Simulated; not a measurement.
# Li2ZnSn2, from a guessed structure to a relaxed one

Starting from a made-up structure for Li2ZnSn2, the aim is the relaxed cell, its shortest contacts and, where a second run follows, its electronic structure.

Calculated with an electronic-structure code; DFT, PBEsol, plane-wave PAW, files of the set soft_1, scalar-relativistic, no spin, cell and ions relaxed at zero pressure; PAW set soft_1, in the first sound run; inputs show where later runs differ.

### Step 1. The starting structure

It takes space group C2/m (No. 12, monoclinic). Conventional cell: a = 10.900 Å, b = 4.151 Å, c = 4.607 Å, α = 90.00°, β = 108.53°, γ = 90.00°. Nearest to Sn lie 4 Li at 2.52 to 2.60 Å and 1 Sn at 2.89 Å and 2 Zn at 3.33 Å. Zn has 6 Li at 3.04 to 3.30 Å and 4 Sn at 3.33 Å nearest. Li has 2 Li at 2.48 Å and 4 Sn at 2.52 to 2.60 Å and 3 Zn at 3.04 to 3.30 Å nearest. Farther neighbours are not listed.

### Step 2. Relaxing cell and atoms

The guess takes its coordinates from another compound and its volume from a rule, so the cell and any free coordinates are relaxed together.

Contents of input.yaml:

```yaml
crystal:
  lattice:
    - [5.45, -2.0755, 0.0]
    - [5.45, 2.0755, 0.0]
    - [-1.464109916, 0.0, 4.368161072]
  atoms:
    - { symbol: Sn, position: [0.3608, 0.3608, 0.4253] }
    - { symbol: Sn, position: [0.6392, 0.6392, 0.5747] }
    - { symbol: Zn, position: [0.0, 0.0, 0.0] }
    - { symbol: Li, position: [0.7472, 0.7472, 0.1456] }
    - { symbol: Li, position: [0.2528, 0.2528, 0.8544] }
kpoints:
  mp_grid: { grid: [7, 7, 6] }
scf:
  occupations: { method: fermi_dirac, width: 0.05 }
hamiltonian:
  xc: pbesol
  pseudopotentials: { kind: paw, paw: { folder: soft_1 }, xc_functional: pbe }
relax:
  f_tol: 0.015
  max_steps: 70
  cell: {}
output:
  forces: true
  stress: true
```

On the command line:

```bash
$ dft run input.yaml --threads 4 --pin off --max-ram 8192MiB --backend cpu --events-out ev --progress --plain --runs-dir out
```

Numbers of over 12 decimals in the logs are rounded to 6 here.

Log:

```text
Engine: dft, x86_64-unknown-linux-gnu
Pseudopotentials: kind: paw
Pseudopotential: Sn, paw, valence charge 14, recommended cutoff 420 eV (normal), soft_1/Sn.paw
Pseudopotential: Zn, paw, valence charge 12, recommended cutoff 420 eV (normal), soft_1/Zn.paw
Pseudopotential: Li, paw, valence charge 3, recommended cutoff 420 eV (normal), soft_1/Li.paw
Functional definition: PBEsol
  exchange = pbesol_x
  correlation = pbesol_c
Crystal: 5 atoms, lattice volume = 98.821 Å³
Basis set: ecut = 420 eV, 1925 PW (Γ), exchange–correlation on 80×80×64 points (8 copies of the dense FFT grid, shifted against one another)
Bands: 28, of which v1, the nominal top of the filled ones, is band 23 counted from 1 (22 counted from 0)
Symmetry: 4 space group operations
Space group: C2/m (ITA 12), of the structure as read, at distance tolerance 4.6e-5 Å
k-points: 88 of 294
Non-local potential: Sn, projectors of the file, l = 0: 2, l = 1: 2, l = 2: 2, l = 3: 1
Non-local potential: Zn, projectors of the file, l = 0: 2, l = 1: 2, l = 2: 3, l = 3: 1
Non-local potential: Li, projectors of the file, l = 0: 3, l = 1: 2, l = 2: 1
PAW form: soft (Blöchl's): semilocal exchange-correlation on the pseudo side does not see the compensation charge
PAW frozen core: Sn, regenerated for the run's functional, and the local potential with it (the file was generated under x = pbe(κ = 0.804, μ = 0.219515), c = pbe(β = 0.066725))
PAW frozen core: Zn, regenerated for the run's functional, and the local potential with it (the file was generated under x = pbe(κ = 0.804, μ = 0.219515), c = pbe(β = 0.066725))
PAW one-centre angular grid: Sn, 590 points (default); XC on 64 Gauss nodes
PAW one-centre angular grid: Zn, 590 points (default); XC on 64 Gauss nodes
PAW one-centre angular grid: Li, 110 points (default); XC on 64 Gauss nodes
Initial density: superposition of atomic densities (chi_scale 0.1, normalization cell, long waves kept (reshape's long-wave potential 0.00 eV rms))
Initial wavefunctions: pseudopotential atomic-orbital guess
Functional: x = pbesol(κ = 0.804, μ = 0.123457), c = pbesol(β = 0.046)
SCF iter   1: F=—  HF=-15587.055403 eV  |F-HF|=—  |Δ(HF+E_count)|=         —  Δρ=3.86e-2  dr2=4.89e0  ethr=3.10e-3  ⟨swp⟩=6.6  Hψ=12695  notcnv=0
preconditioner: auto → Kerker (q_TF=auto, 2.402 Å⁻¹)  [metal: Δε(μ)=0.015 eV  Ē_g=14.802 eV  σ=0.050 eV  W_gap=0.07  n_scr=26 (ndim 8)  ℏωp=24.2 eV  f_vac=0.000  D(μ)=2.22/eV (n_scr^D=10)]
SCF iter   2: F=—  HF=-15586.144692 eV  |F-HF|=—  |Δ(HF+E_count)|=   9.11e-1  Δρ=2.31e-2  dr2=2.06e0  ethr=3.10e-3  ⟨swp⟩=2.8  Hψ=4378  notcnv=0  defer=20
SCF iter   3: F=—  HF=-15585.547869 eV  |F-HF|=—  |Δ(HF+E_count)|=   5.97e-1  Δρ=6.95e-3  dr2=8.71e-2  ethr=3.10e-3  ⟨swp⟩=3.2  Hψ=3928  notcnv=0  defer=20
SCF iter   4: F=—  HF=-15585.529715 eV  |F-HF|=—  |Δ(HF+E_count)|=   1.82e-2  Δρ=4.73e-3  dr2=1.70e-2  ethr=1.89e-4  ⟨swp⟩=2.8  Hψ=4591  notcnv=0  defer=19
SCF iter   5: F=—  HF=-15585.523913 eV  |F-HF|=—  |Δ(HF+E_count)|=   5.80e-3  Δρ=2.47e-3  dr2=4.95e-3  ethr=3.70e-5  ⟨swp⟩=2.0  Hψ=3777  notcnv=0  defer=19
SCF iter   6: F=—  HF=-15585.523313 eV  |F-HF|=—  |Δ(HF+E_count)|=   6.00e-4  Δρ=7.49e-4  dr2=7.30e-4  ethr=1.08e-5  ⟨swp⟩=2.0  Hψ=3617  notcnv=0  defer=18
SCF iter   7: F=—  HF=-15585.523197 eV  |F-HF|=—  |Δ(HF+E_count)|=   1.16e-4  Δρ=2.22e-4  dr2=5.96e-5  ethr=1.59e-6  ⟨swp⟩=2.0  Hψ=3282  notcnv=0  defer=18
SCF iter   8: F=—  HF=-15585.523194 eV  |F-HF|=—  |Δ(HF+E_count)|=   3.02e-6  Δρ=5.73e-5  dr2=2.97e-6  ethr=1.30e-7  ⟨swp⟩=2.3  Hψ=3626  notcnv=0  defer=18
SCF iter   9: F=—  HF=-15585.523194 eV  |F-HF|=—  |Δ(HF+E_count)|=   3.10e-7  Δρ=1.92e-5  dr2=3.98e-7  ethr=6.45e-9  ⟨swp⟩=2.7  Hψ=4402  notcnv=0  defer=18
SCF iter  10: F=-15585.523194 eV  HF=-15585.523194 eV  |F-HF|=3.95e-8  |Δ(HF+E_count)|=   3.99e-9  Δρ=7.16e-6  dr2=5.85e-8  ethr=2.17e-10  ⟨swp⟩=5.0  Hψ=9632  notcnv=0
SCF 1 converged in 10 iterations: F = -15585.523194 eV  dr2 = 5.85e-8
  greatest PAW one-centre occupation: 1.000 electrons in one spin orbital (limit 2), on the Li atom at site 4 (counted from 0), in its partial waves of l = 0
relax step   1: F+E_penalty+E_count = -15585.52319377 eV  Δ(F+E_penalty+E_count) = +0.000e0 eV  max|allowed force component| = 8.808e-1 eV/Å  Δτ_max = 0.0000 Å  P = +3.488 GPa  Ω = 98.821 Å³  (10 SCF iters, dr2 threshold 1.00e-7 eV, accepted)
Crystal: 5 atoms, lattice volume = 102.805 Å³
Basis set: ecut = 420 eV, 2005 PW (Γ), exchange–correlation on 80×80×64 points (8 copies of the dense FFT grid, shifted against one another)
Initial density: handed on by an earlier stage of this run
Initial wavefunctions: those handed on with the density
iter 1 solved again at ethr=1.99e-4 eV; its pass at ethr=3.10e-3 eV (dr2=9.15e-2 eV) is discarded
SCF iter   1: F=—  HF=-15585.836991 eV  |F-HF|=—  |Δ(HF+E_count)|=         —  Δρ=6.95e-3  dr2=9.22e-2  ethr=1.99e-4  ⟨swp⟩=1.0  Hψ=15872  notcnv=0
preconditioner: auto → Kerker (q_TF=auto, 2.386 Å⁻¹)  [metal: Δε(μ)=0.003 eV  Ē_g=15.489 eV  σ=0.050 eV  W_gap=0.01  n_scr=24 (ndim 8)  ℏωp=23.7 eV  f_vac=0.000  D(μ)=3.19/eV (n_scr^D=20)]
SCF iter   2: F=—  HF=-15585.826444 eV  |F-HF|=—  |Δ(HF+E_count)|=   1.05e-2  Δρ=4.38e-3  dr2=4.36e-2  ethr=1.99e-4  ⟨swp⟩=1.9  Hψ=2657  notcnv=0
SCF iter   3: F=—  HF=-15585.816076 eV  |F-HF|=—  |Δ(HF+E_count)|=   1.04e-2  Δρ=9.23e-4  dr2=1.17e-3  ethr=9.48e-5  ⟨swp⟩=2.1  Hψ=3338  notcnv=0
SCF iter   4: F=—  HF=-15585.816241 eV  |F-HF|=—  |Δ(HF+E_count)|=   1.66e-4  Δρ=1.17e-3  dr2=8.00e-4  ethr=2.54e-6  ⟨swp⟩=2.7  Hψ=4707  notcnv=0
SCF iter   5: F=—  HF=-15585.815888 eV  |F-HF|=—  |Δ(HF+E_count)|=   3.54e-4  Δρ=2.02e-4  dr2=6.92e-5  ethr=1.74e-6  ⟨swp⟩=2.0  Hψ=3157  notcnv=0
SCF iter   6: F=—  HF=-15585.815882 eV  |F-HF|=—  |Δ(HF+E_count)|=   6.04e-6  Δρ=8.37e-5  dr2=6.87e-6  ethr=1.50e-7  ⟨swp⟩=2.4  Hψ=4582  notcnv=0
SCF iter   7: F=—  HF=-15585.815881 eV  |F-HF|=—  |Δ(HF+E_count)|=   5.53e-7  Δρ=1.94e-5  dr2=5.40e-7  ethr=1.49e-8  ⟨swp⟩=2.1  Hψ=3410  notcnv=0
SCF iter   8: F=-15585.815881 eV  HF=-15585.815881 eV  |F-HF|=1.89e-8  |Δ(HF+E_count)|=   2.02e-8  Δρ=7.64e-6  dr2=7.16e-8  ethr=1.09e-9  ⟨swp⟩=4.7  Hψ=9106  notcnv=0
SCF 2 converged in 8 iterations: F = -15585.815881 eV  dr2 = 7.16e-8
relax step   2: F+E_penalty+E_count = -15585.81588097 eV  Δ(F+E_penalty+E_count) = -2.927e-1 eV  max|allowed force component| = 1.008e0 eV/Å  Δτ_max = 0.1249 Å  P = +2.059 GPa  Ω = 102.805 Å³  energy of the carried Pulay correction = -5.933e-4 eV  (8 SCF iters, dr2 threshold 5.00e-7 eV, accepted)
Crystal: 5 atoms, lattice volume = 104.394 Å³
[...]
relax step  12: F+E_penalty+E_count = -15587.30520176 eV  Δ(F+E_penalty+E_count) = -1.617e-2 eV  max|allowed force component| = 1.001e-1 eV/Å  Δτ_max = 0.0584 Å  P = +0.536 GPa  Ω = 98.116 Å³  energy of the carried Pulay correction = +1.091e-4 eV  (7 SCF iters, dr2 threshold 5.00e-7 eV, accepted)
relax step  13: F+E_penalty+E_count = -15587.30978132 eV  Δ(F+E_penalty+E_count) = -4.580e-3 eV  max|allowed force component| = 1.402e-2 eV/Å  Δτ_max = 0.0305 Å  P = -0.077 GPa  Ω = 98.766 Å³  energy of the carried Pulay correction = +8.446e-6 eV  (7 SCF iters, dr2 threshold 5.00e-7 eV, accepted)
relax step  14: F+E_penalty+E_count = -15587.31034404 eV  Δ(F+E_penalty+E_count) = -5.627e-4 eV  max|allowed force component| = 6.123e-3 eV/Å  Δτ_max = 0.0154 Å  P = +0.032 GPa  Ω = 98.354 Å³  energy of the carried Pulay correction = +7.213e-5 eV  (7 SCF iters, dr2 threshold 8.76e-8 eV, accepted)
relax step  15: F+E_penalty+E_count = -15587.31039431 eV  Δ(F+E_penalty+E_count) = -5.027e-5 eV  max|allowed force component| = 2.783e-3 eV/Å  Δτ_max = 0.0087 Å  P = +0.012 GPa  Ω = 98.347 Å³  energy of the carried Pulay correction = +7.324e-5 eV  (7 SCF iters, dr2 threshold 8.57e-9 eV, accepted)
relax step  16: F+E_penalty+E_count = -15587.35658707 eV  Δ(F+E_penalty+E_count) = -4.619e-2 eV  max|allowed force component| = 3.456e-3 eV/Å  Δτ_max = 0.0000 Å  P = +0.719 GPa  Ω = 98.347 Å³  stress off target by 2.00e0 GPa  SCF on the basis re-selected at this cell (its energy is not comparable with the rows above)  (10 SCF iters)
relax step  17: F+E_penalty+E_count = -15587.37285390 eV  Δ(F+E_penalty+E_count) = -1.627e-2 eV  max|allowed force component| = 2.882e-2 eV/Å  Δτ_max = 0.0112 Å  P = +0.400 GPa  Ω = 99.056 Å³  energy of the carried Pulay correction = -9.037e-5 eV  (7 SCF iters, dr2 threshold 5.00e-7 eV, accepted)
relax step  18: F+E_penalty+E_count = -15587.38224636 eV  Δ(F+E_penalty+E_count) = -9.392e-3 eV  max|allowed force component| = 3.005e-2 eV/Å  Δτ_max = 0.0084 Å  P = +0.141 GPa  Ω = 99.823 Å³  energy of the carried Pulay correction = -1.859e-4 eV  (7 SCF iters, dr2 threshold 5.00e-7 eV, accepted)
relax step  19: F+E_penalty+E_count = -15587.38339122 eV  Δ(F+E_penalty+E_count) = -1.145e-3 eV  max|allowed force component| = 3.059e-2 eV/Å  Δτ_max = 0.0210 Å  P = +0.011 GPa  Ω = 100.649 Å³  energy of the carried Pulay correction = -2.976e-4 eV  (7 SCF iters, dr2 threshold 1.31e-7 eV, accepted)
relax step  20: F+E_penalty+E_count = -15587.38330252 eV  Δ(F+E_penalty+E_count) = +8.870e-5 eV  max|allowed force component| = 4.227e-2 eV/Å  Δτ_max = 0.0219 Å  P = -0.076 GPa  Ω = 100.912 Å³  energy of the carried Pulay correction = -3.344e-4 eV  (7 SCF iters, dr2 threshold 5.85e-8 eV, rejected (line search))
relax step  21: F+E_penalty+E_count = -15587.38364309 eV  Δ(F+E_penalty+E_count) = -2.519e-4 eV  max|allowed force component| = 5.980e-3 eV/Å  Δτ_max = 0.0109 Å  P = +0.072 GPa  Ω = 100.600 Å³  energy of the carried Pulay correction = -2.909e-4 eV  (9 SCF iters, accepted)
relax step  22: F+E_penalty+E_count = -15587.38372934 eV  Δ(F+E_penalty+E_count) = -8.625e-5 eV  max|allowed force component| = 2.234e-3 eV/Å  Δτ_max = 0.0054 Å  P = -0.027 GPa  Ω = 100.788 Å³  energy of the carried Pulay correction = -3.182e-4 eV  (5 SCF iters, dr2 threshold 5.50e-8 eV, accepted)
iter 1 solved again at ethr=5.26e-7 eV; its pass at ethr=3.10e-3 eV (dr2=2.42e-4 eV) is discarded
SCF iter   1: F=—  HF=-15587.383762 eV  |F-HF|=—  |Δ(HF+E_count)|=         —  Δρ=3.39e-4  dr2=3.54e-6  ethr=5.26e-7  ⟨swp⟩=3.0  Hψ=17640  notcnv=0
preconditioner: auto → Kerker (q_TF=auto, 2.394 Å⁻¹)  [metal: Δε(μ)=0.023 eV  Ē_g=15.661 eV  σ=0.050 eV  W_gap=0.11  n_scr=22 (ndim 8)  ℏωp=24.0 eV  f_vac=0.001  D(μ)=1.53/eV (n_scr^D=6)]
SCF iter   2: F=—  HF=-15587.383937 eV  |F-HF|=—  |Δ(HF+E_count)|=   1.75e-4  Δρ=1.77e-4  dr2=1.65e-6  ethr=7.70e-9  ⟨swp⟩=2.2  Hψ=4224  notcnv=0
SCF iter   3: F=—  HF=-15587.383988 eV  |F-HF|=—  |Δ(HF+E_count)|=   5.09e-5  Δρ=3.92e-5  dr2=2.04e-7  ethr=3.58e-9  ⟨swp⟩=2.0  Hψ=3339  notcnv=0
SCF iter   4: F=—  HF=-15587.383990 eV  |F-HF|=—  |Δ(HF+E_count)|=   1.68e-6  Δρ=3.82e-6  dr2=8.92e-9  ethr=4.43e-10  ⟨swp⟩=2.0  Hψ=3352  notcnv=0
SCF iter   5: F=—  HF=-15587.383990 eV  |F-HF|=—  |Δ(HF+E_count)|=   1.52e-8  Δρ=1.57e-6  dr2=1.78e-9  ethr=1.94e-11  ⟨swp⟩=2.0  Hψ=3369  notcnv=0
SCF iter   6: F=—  HF=-15587.383990 eV  |F-HF|=—  |Δ(HF+E_count)|=   1.38e-9  Δρ=8.60e-7  dr2=5.65e-10  ethr=3.86e-12  ⟨swp⟩=2.0  Hψ=3391  notcnv=0
SCF iter   7: F=—  HF=-15587.383990 eV  |F-HF|=—  |Δ(HF+E_count)|=  1.09e-10  Δρ=1.68e-7  dr2=6.78e-11  ethr=1.23e-12  ⟨swp⟩=2.7  Hψ=4369  notcnv=0
SCF iter   8: F=-15587.383990 eV  HF=-15587.383990 eV  |F-HF|=7.28e-12  |Δ(HF+E_count)|=  3.64e-12  Δρ=1.01e-7  dr2=1.27e-11  ethr=1.00e-12  ⟨swp⟩=4.8  Hψ=7947  notcnv=0
SCF 23 converged in 8 iterations: F = -15587.383990 eV  dr2 = 1.27e-11
relax step  23: F+E_penalty+E_count = -15587.38398988 eV  Δ(F+E_penalty+E_count) = -2.605e-4 eV  max|allowed force component| = 2.215e-3 eV/Å  Δτ_max = 0.0000 Å  P = -0.028 GPa  Ω = 100.788 Å³  stress off target by 4.89e-2 GPa  SCF on the basis re-selected at this cell (its energy is not comparable with the rows above)  (8 SCF iters)
basis re-selected at this cell: Δ(F+E_penalty+E_count) = -2.605e-4 eV, ΔP = -0.002 GPa vs the last step (what re-selecting the basis moved, of the pressure what is left beyond the Pulay correction that the steps carried, after the strain that the cell walked since its last selection, with what the two solves' SCF thresholds leave and, on support functions, any second-order correction that the steps lacked; it is no m [...]
SCF converged after 8 iterations
Free energy (F): -15587.383990 eV
Harris-Foulkes:  -15587.383990 eV  (|F-HF|=7.28e-12)
Internal energy: -15587.371567 eV  (E = F + TS)
E sigma→0 (E₀):  -15587.377778 eV
Entropy (-TS):   -0.012423 eV (-2.485 meV/atom)
Fermi energy:    7.929216 eV
--- Per-component energies (eV) ---
  E_band       = -364.835999
  E_kinetic    = 517.176482
  E_local      = -4768.088259  (includes V_loc(G=0)·N_el)
  E_nonlocal   = 1073.913892
  E_hartree    = 2072.368681
  E_xc         = -345.242345
  E_vxc        = -235.631865  (∫ρ·V_xc dr)
  E_paw        = -10495.287959  (= ΣΔE_a)
  E_vpaw       = -1096.944367  (= ΣTr[D̂ρ^β])
  E_aug_tail   = 0.000857  (compensation charges beyond the density's cutoff)
  E_ewald      = -3643.579951
  E_core_change = 1.367035  (= ΣΔE_core)
  E_smearing   = -0.012423  (= −TS)
  E_closure    = 0.000000  (closes the sum)
  Σ components = -15587.383990   (vs F -15587.383990, Δ=0.00e0)
--- Forces (eV/Å), atoms counted from 1 ---
  atom   1  Sn    -0.00094795     0.00000000    -0.00221491
  atom   2  Sn     0.00094795     0.00000000     0.00221491
  atom   3  Zn     0.00000000     0.00000000     0.00000000
  atom   4  Li     0.00057936     0.00000000    -0.00173274
  atom   5  Li    -0.00057936     0.00000000     0.00173274
  max |Σ_I F_I| component: 4.34e-19 eV/Å
--- Stress (GPa, compression-positive) ---
       -0.028423       0.000000      -0.001103
        0.000000      -0.048928       0.000000
       -0.001103       0.000000      -0.007812
  P = ⅓ Tr σ = -0.0284 GPa (-0.284 kbar)
--- Relaxed structure (21 steps of the walk, 20 accepted, 2 SCFs on fresh bases) ---
  F+E_penalty+E_count = -15587.38398988 eV   max|allowed force component| = 2.215e-3 eV/Å   (the final SCF, on the basis selected at the relaxed cell)
  cell:  # Å, volume = 100.7882 Å³
    - [5.379410, -2.108004, -1.469188]
    - [5.379410, 2.108004, -1.469188]
    - [-2.622697, 0, 5.160287]
  atoms:
    - { symbol: Sn, position: [0.351896, 0.351896, 0.498502] }
    - { symbol: Sn, position: [0.648104, 0.648104, 0.501498] }
    - { symbol: Zn, position: [-1.5141163511585192e-19, -1.514116351158523e-19, -2.9784675645829644e-19] }
    - { symbol: Li, position: [0.679111, 0.679111, 0.043081] }
    - { symbol: Li, position: [0.320889, 0.320889, 0.956919] }
```

Elapsed: 58 s, on 4 threads of Intel Xeon Platinum 8375C at 2.90GHz (Ice Lake), shared host; peak memory 0.62 GiB.

The steps of the relaxation (22 of 23):

| step | energy less that of the first step (eV) | largest force component (eV/Å) | pressure (GPa) | volume (Å³) |
| --- | --- | --- | --- | --- |
| 1 | 0.0000 | 0.8808 | 3.49 | 98.82 |
| 2 | -0.2927 | 1.0081 | 2.06 | 102.80 |
| 3 | -0.6082 | 0.6925 | 0.77 | 104.39 |
| 4 | -0.8864 | 0.2809 | 0.58 | 104.66 |
| 5 | -1.1425 | 0.4402 | 0.66 | 105.13 |
| 6 | -1.3678 | 0.1876 | -0.05 | 106.14 |
| 7 | -1.4264 | 0.2386 | 0.45 | 104.84 |
| 8 | -1.5411 | 0.3441 | 0.44 | 104.47 |
| 9 | -1.6208 | 0.3667 | 0.13 | 104.38 |
| 10 | -1.6984 | 0.2642 | 0.43 | 102.28 |
| 11 | -1.7658 | 0.0669 | -1.10 | 102.44 |
| 13 | -1.7866 | 0.0140 | -0.08 | 98.77 |
| 14 | -1.7872 | 0.0061 | 0.03 | 98.35 |
| 15 | -1.7872 | 0.0028 | 0.01 | 98.35 |
| 16* | -1.8334 | 0.0035 | 0.72 | 98.35 |
| 17 | -1.8497 | 0.0288 | 0.40 | 99.06 |
| 18 | -1.8591 | 0.0301 | 0.14 | 99.82 |
| 19 | -1.8602 | 0.0306 | 0.01 | 100.65 |
| 20 | -1.8601 | 0.0423 | -0.08 | 100.91 |
| 21 | -1.8604 | 0.0060 | 0.07 | 100.60 |
| 22 | -1.8605 | 0.0022 | -0.03 | 100.79 |
| 23* | -1.8608 | 0.0022 | -0.03 | 100.79 |

Relaxation steps marked * repeat the geometry before them on a plane-wave basis chosen anew for their cell, so energy and pressure can jump there. Other such steps can lie between the rows shown. Relaxation step 20 was tried and not accepted.

Forces are held to the 4 operations that the run works with; a distortion that breaks them can't arise in this run.

| cell as run | before | after | change |
| --- | --- | --- | --- |
| a (Å) | 5.832 | 5.962 | +2.2 % |
| b (Å) | 5.832 | 5.962 | +2.2 % |
| c (Å) | 4.607 | 5.789 | +25.6 % |
| α (°) | 107.28 | 128.94 | +20.2 % |
| β (°) | 107.28 | 128.94 | +20.2 % |
| γ (°) | 41.70 | 41.42 | -0.7 % |
| volume (Å³/atom) | 19.76 | 20.16 | +2.0 % |

The atoms that moved most (Å, as changes of fractional coordinates times the final cell):

| atom | dx | dy | dz | length |
| --- | --- | --- | --- | --- |
| Li4 | -0.464 | 0.000 | -0.329 | 0.569 |
| Li5 | 0.464 | 0.000 | 0.329 | 0.569 |
| Sn2 | 0.288 | 0.000 | -0.404 | 0.496 |
| Sn1 | -0.288 | 0.000 | 0.404 | 0.496 |

Final coordinates:

```xyz
5
Lattice="5.3794 -2.1080 -1.4692 5.3794 2.1080 -1.4692 -2.6227 0.0000 5.1603" Properties=species:S:1:pos:R:3 pbc="T T T"
Sn    2.4786    0.0000    1.5384
Sn    5.6576    0.0000    0.6835
Zn    0.0000    0.0000    0.0000
Li    7.1934    0.0000   -1.7732
Li    0.9427    0.0000    3.9951
```

Numbers from this step:

| Quantity | Value |
| --- | --- |
| free energy | -15587.3840 eV |
| energy at zero smearing | -15587.3778 eV |
| smearing term TS | 0.01242 eV |
| Fermi energy | 7.929 eV |
| electrons | 46 |
| symmetry operations | 4 |
| pressure | -0.02839 GPa |

Shortest distances by pair of elements, guess and relaxed (not always the same contact):

| pair | guess (Å) | relaxed (Å) |
| --- | --- | --- |
| Li–Sn | 2.517 | 2.792 |
| Li–Zn | 3.036 | 2.798 |
| Li–Li | 2.483 | 2.873 |
| Sn–Zn | 3.327 | 2.917 |
| Sn–Sn | 2.890 | 3.109 |

The relaxation ends with a largest force component of 0.0022 eV/Å and a pressure of -0.03 GPa.

[end of part 1 of 2]

[Logs are printed without paths, hosts, clocks, repeated set-up lines and the standing remarks that a program may print on its own settings, such as how far it seeks lower states.]

[Hosts, paths, dates, database ids (printed as entryN), source tags and the programs' standing remarks are cut or masked in the printed files.]
